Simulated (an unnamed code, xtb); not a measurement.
System: sum formula HfOBr, net charge 0, doublet state. The spin state was set by rule; other spins were not relaxed. 
Coordinates optimised at B3LYP-D3(BJ)/def2-TZVP (unnamed code):
```xyz
3

Hf     0.6584    -0.2978     0.1297
O      1.5050    -0.0319    -1.3751
Br    -1.6984     0.6200     0.0475
```
Charge 0, spin multiplicity 2.

Harmonic wavenumbers from GFN2-xTB (xtb, at its own minimum), cm⁻¹: 77, 159, 727.

**Question.** Give the harmonic wavenumbers at B3LYP-D3(BJ)/def2-TZVP (unnamed code, finite differences of forces, unscaled).

**Answer.** 144, 242, 944 cm⁻¹. Zero-point energy 1.9 kcal/mol.

**Question.** From these and the geometry, give the ideal-gas thermochemistry at 298.15 K and 1 atm (rigid rotor, harmonic oscillator).

**Answer.** Point group Cs, rotational symmetry number 1. Rotational constants 13.94, 1.304, 1.192 GHz. S(trans) 42.73, S(rot) 27.10, S(vib) 4.66, S(elec, spin only) 1.38, S 75.9 cal/(mol K). H(298) - H(0) 3.12 kcal/mol; G - E(el) -17.6 kcal/mol.
